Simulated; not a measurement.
Complexes named by SMILES, class: pairs bound by 3 to 10 kcal/mol. Minima from B3LYP-D3(BJ)/def2-TZVP or GFN2-xTB; rigid monomers, counterpoise; PBE, r2SCAN and the hybrid carry no dispersion term, wB97M-V holds VV10.

Differences count from MP2/CBS(aug-cc-pV(D+d)Z, aug-cc-pV(T+d)Z) + ΔCCSD(T)/aug-cc-pV(D+d)Z; MP2/CBS(aug-cc-pV(T+d)Z, aug-cc-pV(Q+d)Z) + ΔCCSD(T)/aug-cc-pV(D+d)Z; MP2/CBS(aug-cc-pVDZ, aug-cc-pVTZ) + ΔCCSD(T)/aug-cc-pVDZ; MP2/CBS(aug-cc-pVTZ, aug-cc-pVQZ) + ΔCCSD(T)/aug-cc-pVDZ, levels with limits of their own (frozen cores; CBS by X⁻³).

Codes: unnamed code, PySCF. Each number belongs to the level named with it.

Selection: by lot among our light main-group runs that have an unflagged CCSD(T) value of triple-zeta quality or better and a small T1.

The interaction energy (kcal/mol):

```tsv
system	comparison level
[OH][GeH3] ··· N	-7.43
BN ··· F	-5.30
OB(O)O ··· F	-8.59
CF ··· O[SiH3] #1	-4.48
[OH][GaH2] ··· N	-6.58
N[SeH] ··· O	-5.12
[C-]#[NH+] ··· CO	-9.09
F[SiH2]F ··· F	-3.87
```

**Question.** How does PBE/def2-TZVPPD fare on these: sign and size of its difference for each, and how do r2SCAN/def2-TZVPPD, B3LYP/def2-TZVPPD, wB97M-V/def2-TZVPPD, B3LYP/6-31G*, B3LYP/6-31G* (no counterpoise) compare on average?

**Answer.** PBE less the value above: CF ··· O[SiH3] #1 0.95; F[SiH2]F ··· F 0.49; [OH][GaH2] ··· N -0.41; [OH][GeH3] ··· N -0.33; [C-]#[NH+] ··· CO 0.32; BN ··· F -0.21; OB(O)O ··· F -0.17; N[SeH] ··· O 0.13 kcal/mol. PBE lies above in 4 of 8; its largest difference is 0.95 kcal/mol (CF ··· O[SiH3] #1), its smallest 0.13 kcal/mol (N[SeH] ··· O). Over these rows, PBE/def2-TZVPPD: mean signed 0.097, mean absolute 0.377, median absolute 0.325; r2SCAN/def2-TZVPPD: mean signed -0.297, mean absolute 0.331, median absolute 0.322; B3LYP/def2-TZVPPD: mean signed 0.712, mean absolute 0.712, median absolute 0.749; wB97M-V/def2-TZVPPD: mean signed -0.110, mean absolute 0.114, median absolute 0.062; B3LYP/6-31G*: mean signed -0.073, mean absolute 0.591, median absolute 0.413; B3LYP/6-31G* (no counterpoise): mean signed -2.348, mean absolute 2.348, median absolute 2.310 kcal/mol.

Row by row, each level less the value above:

```csv
system,r2SCAN/def2-TZVPPD,B3LYP/def2-TZVPPD,wB97M-V/def2-TZVPPD,B3LYP/6-31G*,B3LYP/6-31G* (no counterpoise)
CF ··· O[SiH3] #1,0.14,1.44,-0.02,0.76,-2.61
F[SiH2]F ··· F,-0.23,0.64,-0.02,0.37,-3.28
[OH][GaH2] ··· N,-0.42,0.81,0.02,-1.27,-3.51
[OH][GeH3] ··· N,-0.42,0.77,-0.07,-1.11,-3.14
[C-]#[NH+] ··· CO,-0.08,0.73,-0.12,-0.28,-2.01
BN ··· F,-0.68,0.37,-0.23,0.46,-1.27
OB(O)O ··· F,-0.61,0.03,-0.39,0.26,-1.36
N[SeH] ··· O,-0.07,0.91,-0.05,0.22,-1.60
```
